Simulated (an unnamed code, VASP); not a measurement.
# Cross-check of AsP between VASP and the unnamed code, part 2 of 2

Wanted: the spread between two codes on one cell, functional and k mesh. The cell is generated by rule, not measured, and may not be a known phase. The cell comes out of the VASP series on this material, whose earlier steps may have relaxed, scaled or displaced it; both programs get it as it stands.

VASP 6.6.1 and the unnamed code.

So far. Step 2 (VASP: band structure, HSE06): The run ends at a pressure of 1.17 GPa.

The structure was built from a prototype and need not be the compound's stable phase.

### 3. The unnamed code: band structure, HSE06

Level of this step: the unnamed code beside VASP: Kohn-Sham DFT, plane waves, HSE06 (unnamed code).

The unnamed code runs on its default PAW (the set named soft_2) files.

The same cell, functional, mesh and smearing now go to the unnamed code, which takes its cutoff from its data sets.

Input file input.yaml:

```yaml
crystal:
  lattice:
    - [3.21295, 0.0, 0.0]
    - [0.0, 3.21295, 0.0]
    - [0.0, 0.0, 3.21295]
  atoms:
    - { symbol: As, position: [0.0, 0.0, 0.0] }
    - { symbol: P, position: [0.5, 0.5, 0.5] }
hamiltonian:
  xc: { exchange: pbe, correlation: pbe, exx: { coeff: 0.25, omega: 0.2 } }
  pseudopotentials: { kind: paw }
kpoints:
  mp_grid: { grid: [4, 4, 4] }
  band_path:
    path:
      - [0.0, 0.0, 0.0]
      - [0.0, 0.28571, 0.0]
      - [0.0, 0.5, 0.0]
      - [0.28571, 0.5, 0.0]
      - [0.42857, 0.42857, 0.0]
      - [0.14286, 0.14286, 0.0]
      - [0.07143, 0.07143, 0.07143]
      - [0.35714, 0.35714, 0.35714]
      - [0.35714, 0.5, 0.35714]
      - [0.07143, 0.5, 0.07143]
      - [0.5, 0.5, 0.14286]
      - [0.5, 0.5, 0.5]
    npoints: 1
scf:
  occupations: { method: gaussian, width: 0.02 }
  n_extra_bands: 7
output:
  forces: true
  stress: true
  eigenvalues: true
```

Started as:

```sh
> dft run input.yaml --threads 4 --pin off --max-ram 9216MiB --backend cpu --events-out ev --progress --plain --runs-dir out
```

Numbers of over 12 decimals in the logs are rounded to 6 here.

The log of the run:

```text
Warning: output.stress: scf.convergence.dr2_threshold = 1e-7 eV (the SCF's general default) is looser than the 2e-10 eV advised for a printed stress (1e-10 eV for each atom of the cell: 2). What an SCF threshold leaves in a stress goes as its square root, and in the free energy as the threshold itself, and one threshold admits the most on a small cell: [figures from the program's tests cut] Set scf.convergence.dr2_threshold to 2e-10 eV or tighter. The threshold is an SCF's pass mark: one that does not reach it within its budget of iterations ends unconverged, or closes short of it on a stop that the run arms, and scf.convergence.dr2_threshold's page says what that costs each kind of run
Warning: output.stress: scf.exx.energy_threshold = 1e-6 eV is looser than the 2e-8 eV advised for a stress under a hybrid functional (1e-8 eV for each atom of the cell: 2). Every SCF of the exchange loop can meet its threshold on dr2 while the loop round them stops early: no threshold on dr2 bounds what that leaves in the stress. Set scf.exx.energy_threshold to 2e-8 eV or tighter. The threshold is the loop's pass mark: a loop that does not reach it within its budget of cycles ends unconverged, and scf.exx.energy_threshold's page has the law
scf.n_extra_bands = 7 over 10 filled bands (N_el = 20.0): the run solves 17 bands
Engine: dft, x86_64-unknown-linux-gnu
Pseudopotentials: kind: paw
Pseudopotential: As, paw, valence charge 15, recommended cutoff 420 eV (normal), As.paw
Pseudopotential: P, paw, valence charge 5, recommended cutoff 420 eV (normal), P.paw
Functional definition: unnamed
  parameter a_1 = 0.25
  parameter omega_1 = 0.2/angstrom
  exchange = pbe_x + (-a_1)*pbe_x_sr(omega_1) + a_1*exact_x_sr(omega_1)
  correlation = pbe_c
Crystal: 2 atoms, lattice volume = 33.167 Å³
Basis set: ecut = 420 eV, 619 PW (Γ), exchange–correlation on 48×48×48 points (8 copies of the dense FFT grid, shifted against one another)
Bands: 17, of which v1, the nominal top of the filled ones, is band 10 counted from 1 (9 counted from 0)
Symmetry: 48 space group operations
Space group: Pm-3m (ITA 221), of the structure as read, at distance tolerance 3.2e-5 Å
k-points: 10 of 64
Non-local potential: As, projectors of the file, l = 0: 2, l = 1: 2, l = 2: 3, l = 3: 1
Non-local potential: P, projectors of the file, l = 0: 2, l = 1: 2, l = 2: 2
PAW form: soft (Blöchl's): semilocal exchange-correlation on the pseudo side does not see the compensation charge
PAW frozen core: As, regenerated for the run's functional, and the local potential with it (the file was generated under x = pbe(κ = 0.804, μ = 0.219515), c = pbe(β = 0.066725))
PAW frozen core: P, regenerated for the run's functional, and the local potential with it (the file was generated under x = pbe(κ = 0.804, μ = 0.219515), c = pbe(β = 0.066725))
PAW one-centre angular grid: As, 590 points (default); XC on 64 Gauss nodes
PAW one-centre angular grid: P, 110 points (default); XC on 64 Gauss nodes
Initial density: superposition of atomic densities (neutral atoms: chi_scale 0, normalization atom), corrected by the library's trained network
Initial wavefunctions: pseudopotential atomic-orbital guess
Functional: x = pbe(κ = 0.804, μ = 0.219515), c = pbe(β = 0.066725), warm-up for x = pbe(κ = 0.804, μ = 0.219515) + 0.25 (exact − pbe) at short range (hse, ω = 0.2 Å⁻¹), c = pbe(β = 0.066725)
SCF iter   1: F=—  HF=-5610.625614 eV  |F-HF|=—  |Δ(HF+E_count)|=         —  Δρ=3.81e-3  dr2=3.78e-3  ethr=1.77e-3  ⟨swp⟩=8.7  Hψ=758  notcnv=0
preconditioner: auto → none  [insulator: Δε(μ)=0.276 eV  Ē_g=13.332 eV  σ=0.020 eV  W_gap=1.00  n_scr=6 (ndim 8)  ℏωp=20.4 eV  f_vac=0.000  D(μ)=0.00/eV (n_scr^D=0)]
SCF iter   2: F=—  HF=-5610.625129 eV  |F-HF|=—  |Δ(HF+E_count)|=   4.85e-4  Δρ=1.80e-3  dr2=7.46e-4  ethr=1.89e-5  ⟨swp⟩=4.4  Hψ=391  notcnv=0  defer=3
iter 3 solved again at ethr=1.47e-8 eV; its pass at ethr=3.73e-6 eV (dr2=2.95e-6 eV) is discarded
SCF iter   3: F=—  HF=-5610.625089 eV  |F-HF|=—  |Δ(HF+E_count)|=   4.02e-5  Δρ=1.09e-4  dr2=2.76e-6  ethr=1.47e-8  ⟨swp⟩=4.0  Hψ=703  notcnv=0  defer=1
SCF iter   4: F=—  HF=-5610.625083 eV  |F-HF|=—  |Δ(HF+E_count)|=   5.58e-6  Δρ=5.97e-5  dr2=5.81e-7  ethr=1.38e-8  ⟨swp⟩=4.1  Hψ=416  notcnv=0  defer=1
SCF iter   5: F=-5610.625084 eV  HF=-5610.625084 eV  |F-HF|=2.20e-8  |Δ(HF+E_count)|=   6.80e-7  Δρ=5.88e-6  dr2=1.09e-8  ethr=2.90e-9  ⟨swp⟩=3.1  Hψ=353  notcnv=0  defer=1
SCF 1 converged in 5 iterations: F = -5610.625084 eV  dr2 = 1.09e-8
  greatest PAW one-centre occupation: 0.999 electrons in one spin orbital (limit 2), on the As atom at site 0 (counted from 0), in its partial waves of l = 2
Initial density: handed on by an earlier stage of this run
Initial wavefunctions: those handed on with the density
Functional: x = pbe(κ = 0.804, μ = 0.219515) + 0.25 (exact − pbe) at short range (hse, ω = 0.2 Å⁻¹), c = pbe(β = 0.066725)
Exchange kernel: α = 0.2500, screened, ω = 0.2000 Å⁻¹, Wigner–Seitz truncation, v(0) = 1067.6357 eV·Å³, q-mesh 4×4×4, nearest image of the exchange supercell L = 12.85 Å, pair-density grid 15×15×15, without the augmentation charges, whose exchange is taken in its separable form by FFT convolution over the k-point mesh (sized by the pseudopotential files, 24×24×24 at the most), smooth part of the exact exchange by density-matrix convolution
Frozen-core exchange: fock
iter 1 solved again at ethr=2.74e-5 eV; its pass at ethr=1.00e-1 eV (dr2=5.48e-3 eV) is discarded
SCF iter   1: F=—  HF=-5611.880660 eV  |F-HF|=—  |Δ(HF+E_count)|=         —  Δρ=5.76e-3  dr2=6.91e-3  ethr=2.74e-5  ⟨swp⟩=4.2  Hψ=898  notcnv=0
preconditioner: auto → none  [insulator: Δε(μ)=0.354 eV  Ē_g=14.849 eV  σ=0.020 eV  W_gap=1.00  n_scr=6 (ndim 8)  ℏωp=20.4 eV  f_vac=0.000  D(μ)=0.00/eV (n_scr^D=0)]
SCF iter   2: F=—  HF=-5611.872761 eV  |F-HF|=—  |Δ(HF+E_count)|=   7.90e-3  Δρ=2.50e-3  dr2=2.24e-3  ethr=2.74e-5  ⟨swp⟩=3.0  Hψ=435  notcnv=0
SCF iter   3: F=—  HF=-5611.872201 eV  |F-HF|=—  |Δ(HF+E_count)|=   5.60e-4  Δρ=9.07e-4  dr2=3.94e-4  ethr=8.08e-6  ⟨swp⟩=2.8  Hψ=342  notcnv=0
SCF iter   4: F=—  HF=-5611.875020 eV  |F-HF|=—  |Δ(HF+E_count)|=   2.82e-3  Δρ=6.93e-4  dr2=9.84e-5  ethr=1.03e-6  ⟨swp⟩=4.0  Hψ=463  notcnv=0
SCF iter   5: F=—  HF=-5611.874958 eV  |F-HF|=—  |Δ(HF+E_count)|=   6.23e-5  Δρ=4.40e-5  dr2=4.63e-6  ethr=4.82e-7  ⟨swp⟩=3.0  Hψ=323  notcnv=0
SCF iter   6: F=—  HF=-5611.874981 eV  |F-HF|=—  |Δ(HF+E_count)|=   2.36e-5  Δρ=7.80e-5  dr2=3.73e-6  ethr=1.75e-9  ⟨swp⟩=4.0  Hψ=513  notcnv=0
SCF iter   7: F=-5611.874980 eV  HF=-5611.874980 eV  |F-HF|=4.45e-9  |Δ(HF+E_count)|=   1.26e-6  Δρ=9.32e-6  dr2=2.14e-7  ethr=1.75e-9  ⟨swp⟩=3.2  Hψ=369  notcnv=0
SCF 2 stopped early in 7 iterations: F = -5611.874980 eV  dr2 = 2.14e-7
hybrid outer 1: dexx = +3.297e-3 eV, tail = 3.07e-5 eV
Exchange kernel: α = 0.2500, screened, ω = 0.2000 Å⁻¹, Wigner–Seitz truncation, v(0) = 1067.6357 eV·Å³, q-mesh 4×4×4, nearest image of the exchange supercell L = 12.85 Å, pair-density grid 15×15×15, without the augmentation charges, whose exchange is taken in its separable form by FFT convolution over the k-point mesh (sized by the pseudopotential files, 24×24×24 at the most), smooth part of the exact exchange by density-matrix convolution
Frozen-core exchange: fock
SCF iter   1: F=—  HF=-5611.875116 eV  |F-HF|=—  |Δ(HF+E_count)|=         —  Δρ=3.93e-5  dr2=2.54e-7  ethr=7.67e-7  ⟨swp⟩=2.4  Hψ=344  notcnv=0
preconditioner: auto → none  [insulator: Δε(μ)=0.344 eV  Ē_g=14.852 eV  σ=0.020 eV  W_gap=1.00  n_scr=6 (ndim 8)  ℏωp=20.4 eV  f_vac=0.000  D(μ)=0.00/eV (n_scr^D=0)]
SCF iter   2: F=—  HF=-5611.875116 eV  |F-HF|=—  |Δ(HF+E_count)|=   3.38e-7  Δρ=1.15e-5  dr2=3.32e-8  ethr=1.10e-9  ⟨swp⟩=4.0  Hψ=423  notcnv=0
SCF iter   3: F=-5611.875117 eV  HF=-5611.875117 eV  |F-HF|=8.77e-9  |Δ(HF+E_count)|=   7.53e-8  Δρ=3.17e-6  dr2=2.87e-9  ethr=6.54e-11  ⟨swp⟩=4.1  Hψ=433  notcnv=0
SCF 3 converged in 3 iterations: F = -5611.875117 eV  dr2 = 2.87e-9
  Residual-converged pass: ⟨swp⟩=2.3  Hψ=227  notcnv=0  max |occ|·‖R‖ = 2.3e-6 eV (tolerance 2.4e-6 eV)  dr2=2.88e-9  dr2_onsite=1.02e-8  max |Δocc| = 1.2e-41
hybrid outer 2: dexx = +1.559e-7 eV, tail = 4.02e-8 eV, Δε = 1.79e-3 eV (about 1.27e-4 eV left of the loop's levels)
NSCF: frozen V_eff on 12 k-points
hybrid SCF converged: 2 outer / 10 inner (+5 warm-up), last move |dexx| = 1.56e-7 eV, tail = 4.02e-8 eV
Stability not checked: this state was not tested for a lower state beside it, because the functional holds exact exchange (a hybrid, or Hartree-Fock), whose exchange loop this test does not read (fock_operator; see scf.lower_state_search)
Free energy (F): -5611.875117 eV
Frozen-core exchange: fock
Harris-Foulkes:  -5611.875117 eV  (|F-HF|=8.77e-9)
Internal energy: -5611.875117 eV  (E = F + TS)
E sigma→0 (E₀):  -5611.875117 eV
Fermi energy:    12.499393 eV
--- Per-component energies (eV) ---
  E_band       = -231.858419
  E_kinetic    = 170.051408
  E_local      = -1677.544048  (includes V_loc(G=0)·N_el)
  E_nonlocal   = -638.569804
  E_hartree    = 937.134141
  E_xc         = -114.143304
  E_vxc        = -113.104641  (∫ρ·V_xc dr)
  E_exx        = -68.789111  (= α·E_x^exact, valence–valence)
  E_paw        = -2360.114691  (= ΣΔE_a)
  E_vpaw       = 290.619266  (= ΣTr[D̂ρ^β])
  E_aug_tail   = 0.000012  (compensation charges beyond the density's cutoff)
  E_ewald      = -1859.063867
  E_core_change = -0.835852  (= ΣΔE_core)
  E_smearing   = -0.000000  (= −TS)
  E_closure    = 0.000000  (closes the sum)
  Σ components = -5611.875117   (vs F -5611.875117, Δ=9.09e-13)
--- Forces (eV/Å), atoms counted from 1 ---
  atom   1  As     0.00000000    -0.00000000     0.00000000
  atom   2  P      0.00000000    -0.00000000     0.00000000
  max |Σ_I F_I| component: 3.29e-31 eV/Å
--- Stress (GPa, compression-positive) ---
        1.721987       0.000000       0.000000
        0.000000       1.721987       0.000000
        0.000000       0.000000       1.721987
  P = ⅓ Tr σ = 1.7220 GPa (17.220 kbar)
--- Band table (eV; the first three rows and the last of 10) ---
  k-point 0: bands = [... 6 lower, 5.9172, 9.1437, 9.1437, 9.1437, 15.5553, 15.5553, 19.4070, 19.4070, ... 3 higher]
  k-point 1: bands = [... 6 lower, 2.5264, 9.9482, 10.1223, 10.1223, 16.4698, 16.5004, 16.8288, 16.8288, ... 3 higher]
  k-point 2: bands = [... 6 lower, -1.6051, 12.3279, 12.6718, 12.6718, 12.7749, 13.1663, 13.1663, 18.6635, ... 3 higher]
  k-point 9: bands = [... 6 lower, 2.6564, 7.8938, 7.8938, 7.8938, 7.8976, 7.8976, 7.8976, 30.8498, ... 3 higher]
```

The job ended after 8.3 s (4 threads of Intel Xeon 6975P-C (Granite Rapids), shared host; peak memory 0.69 GiB; 26 s of CPU time).

### 4. Comparison

Known differences besides the PAW data sets themselves: exact exchange at q = 0 is treated differently, which shows on coarse meshes; VASP keeps PBE cores, the unnamed code makes them for the functional; the data sets hold 20 valence electrons in the unnamed code (default PAW (the set named soft_2) files) and 10 in VASP; the cutoff is 420 eV in the unnamed code and 400 eV in VASP; VASP takes a coarser grid for exact exchange (PRECFOCK = Fast). Total energies have different zeros and are not compared.

The two programs side by side:

| quantity | unnamed code | VASP | difference |
| --- | --- | --- | --- |
| pressure (GPa) | 1.72 | 1.17 | +0.55 |

Levels from 3 eV below to 2 eV above the Fermi level differ by 8 meV r.m.s. and 17 meV at most; each VASP level is matched to the nearest of the unnamed code, which flatters the figure a little.

### 5. Results

```json
{"r.m.s. difference of levels near the Fermi level (band structure, HSE06)": "8.2 meV", "difference in pressure (band structure, HSE06)": "0.55 GPa"}
```

In words: The difference in pressure is 0.55 GPa (band structure, HSE06), within the 1 GPa picked in this series as the mark of a large difference. Differences of this kind measure data sets and numerical settings, not the functional's error against experiment.

[Lines on the potential files, build, host, timing and source positions are cut from VASP's logs without a mark.]

[Logs are printed without paths, hosts, clocks, repeated set-up lines and the standing remarks that a program may print on its own settings, such as how far it seeks lower states.]

[Hosts, paths, dates, database ids (printed as entryN), source tags and the programs' standing remarks are cut or masked in the printed files.]
